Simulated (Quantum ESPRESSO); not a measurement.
Field gradients of Cs2RbYCl6 from PBE PAW (JTH datasets; density from pw.x of a modified build of Quantum ESPRESSO, gradients reconstructed from it by a script). The input of pw.x:

```
&CONTROL
  calculation = 'scf'
  prefix = 'x'
  pseudo_dir = './pseudo'
  outdir = './out'
  tprnfor = .true.
/
&SYSTEM
  ibrav = 0
  nat = 10
  ntyp = 4
  ecutwfc = 50
  ecutrho = 200
  occupations = 'fixed'
  nbnd = 44
/
&ELECTRONS
  conv_thr = 1e-11
/
ATOMIC_SPECIES
Cs 132.905 Cs.GGA_PBE-JTH.UPF
Rb 85.468 Rb.GGA_PBE-JTH.UPF
Y 88.906 Y.GGA_PBE-JTH.UPF
Cl 35.450 Cl.GGA_PBE-JTH.UPF
CELL_PARAMETERS angstrom
    0.000000000000     5.844996250000     5.671382500000
    5.844996250000     0.000000000000     5.671382500000
    5.844996250000     5.844996250000     0.000000000000
ATOMIC_POSITIONS crystal
Cs     0.750000000000     0.750000000000     0.750000000000
Cs     0.250000000000     0.250000000000     0.250000000000
Rb     0.500000000000     0.500000000000     0.500000000000
Y     -0.000000000000    -0.000000000000    -0.000000000000
Cl     0.773114898900     0.226885101100     0.226885101100
Cl     0.226885101100     0.773114898900     0.773114898900
Cl     0.226885101100     0.773114898900     0.226885101100
Cl     0.773114898900     0.226885101100     0.773114898900
Cl     0.230125400500     0.230125400500     0.769874599500
Cl     0.769874599500     0.769874599500     0.230125400500
K_POINTS automatic
4 4 4 0 0 0
```
The cell was made here from a computed Materials Project entry: strained by -2 % along the cube axis and by +1 % across it, atoms relaxed (PBE without dispersion, pw.x of Quantum ESPRESSO, symmetry kept). The parent is Cs2RbYCl6 in Fm-3m; whether this form has been observed was not checked. Stability against distortions was not tested. The run has no spin polarisation.

Vzz is the sum of three terms, each taken along its main axis: the smooth valence density, the ions (nucleus and frozen core) with the augmentation charges of all other spheres, and the all-electron minus smooth density in the atom's own sphere. The split hangs on the datasets.  Cores are frozen. Against all-electron runs on small test molecules, this scheme's |Vzz| missed by −3 to −9 % on Cl. Rb, Y had no test against all-electron runs.

| site | smooth valence density | ions and other spheres | own sphere | Vzz (a.u.) |
|---|---|---|---|---|
| Rb (atom 3) | -0.030 | 0.024 | … | … |
| Y (atom 4) | -0.015 | 0.015 | … | … |
| Cl1 (atoms 5, 6, 7, 8) | -0.240 | 0.257 | … | … |
| Cl2 (atoms 9, 10) | -0.268 | 0.280 | … | … |

Q: Complete the blanks.

A: 
- Rb (atom 3), own sphere: -0.198
- Rb (atom 3), Vzz (a.u.): -0.204
- Y (atom 4), own sphere: -0.189
- Y (atom 4), Vzz (a.u.): -0.190
- Cl1 (atoms 5, 6, 7, 8), own sphere: 0.304
- Cl1 (atoms 5, 6, 7, 8), Vzz (a.u.): 0.321
- Cl2 (atoms 9, 10), own sphere: 0.247
- Cl2 (atoms 9, 10), Vzz (a.u.): 0.258
